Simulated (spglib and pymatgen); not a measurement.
Space group P-1 (No. 2); a = 6.6002 Å, b = 7.4227 Å, c = 8.4819 Å, α = 108.86°, β = 97.50°, γ = 94.21°

| atom | site | symmetry | x | y | z |
|---|---|---|---|---|---|
| Sn | 1h | -1 | 0.5000 | 0.5000 | 0.5000 |
| H | 2i | 1 | 0.2534 | 0.7075 | 0.2105 |
| H | 2i | 1 | 0.0695 | 0.1777 | 0.8617 |
| H | 2i | 1 | 0.0625 | 0.0628 | 0.2213 |
| H | 2i | 1 | 0.1144 | 0.3749 | 0.5312 |
| H | 2i | 1 | 0.2789 | 0.4573 | 0.7332 |
| H | 2i | 1 | 0.2951 | 0.2253 | 0.5852 |
| H | 2i | 1 | 0.8311 | 0.2714 | 0.0709 |
| H | 2i | 1 | 0.0394 | 0.9251 | 0.3588 |
| H | 2i | 1 | 0.4413 | 0.7611 | 0.0051 |
| H | 2i | 1 | 0.3080 | 0.9650 | 0.0100 |
| H | 2i | 1 | 0.6244 | 0.0663 | 0.7173 |
| C | 2i | 1 | 0.0569 | 0.9189 | 0.2306 |
| C | 2i | 1 | 0.2961 | 0.8227 | 0.0222 |
| C | 2i | 1 | 0.2661 | 0.3727 | 0.5996 |
| N | 2i | 1 | 0.2546 | 0.8420 | 0.1950 |
| Cl | 2i | 1 | 0.2551 | 0.4107 | 0.1999 |
| Cl | 2i | 1 | 0.6494 | 0.1657 | 0.3961 |

### Question
List all atoms of the conventional cell.

### Answer
35 atoms, in fractional coordinates:

| atom | x | y | z |
|---|---|---|---|
| Sn | 0.5000 | 0.5000 | 0.5000 |
| H | 0.2534 | 0.7075 | 0.2105 |
| H | 0.7466 | 0.2925 | 0.7895 |
| H | 0.0695 | 0.1777 | 0.8617 |
| H | 0.9305 | 0.8223 | 0.1383 |
| H | 0.0625 | 0.0628 | 0.2213 |
| H | 0.9375 | 0.9372 | 0.7787 |
| H | 0.1144 | 0.3749 | 0.5312 |
| H | 0.8856 | 0.6251 | 0.4688 |
| H | 0.2789 | 0.4573 | 0.7332 |
| H | 0.7211 | 0.5427 | 0.2668 |
| H | 0.2951 | 0.2253 | 0.5852 |
| H | 0.7049 | 0.7747 | 0.4148 |
| H | 0.1689 | 0.7286 | 0.9291 |
| H | 0.8311 | 0.2714 | 0.0709 |
| H | 0.0394 | 0.9251 | 0.3588 |
| H | 0.9606 | 0.0749 | 0.6412 |
| H | 0.4413 | 0.7611 | 0.0051 |
| H | 0.5587 | 0.2389 | 0.9949 |
| H | 0.3080 | 0.9650 | 0.0100 |
| H | 0.6920 | 0.0350 | 0.9900 |
| H | 0.3756 | 0.9337 | 0.2827 |
| H | 0.6244 | 0.0663 | 0.7173 |
| C | 0.0569 | 0.9189 | 0.2306 |
| C | 0.9431 | 0.0811 | 0.7694 |
| C | 0.2961 | 0.8227 | 0.0222 |
| C | 0.7039 | 0.1773 | 0.9778 |
| C | 0.2661 | 0.3727 | 0.5996 |
| C | 0.7339 | 0.6273 | 0.4004 |
| N | 0.2546 | 0.8420 | 0.1950 |
| N | 0.7454 | 0.1580 | 0.8050 |
| Cl | 0.2551 | 0.4107 | 0.1999 |
| Cl | 0.7449 | 0.5893 | 0.8001 |
| Cl | 0.3506 | 0.8343 | 0.6039 |
| Cl | 0.6494 | 0.1657 | 0.3961 |

Coordinates from mp-983519 of the Materials Project (computed, not measured). Analysis: spglib and pymatgen, 0.01 Å.
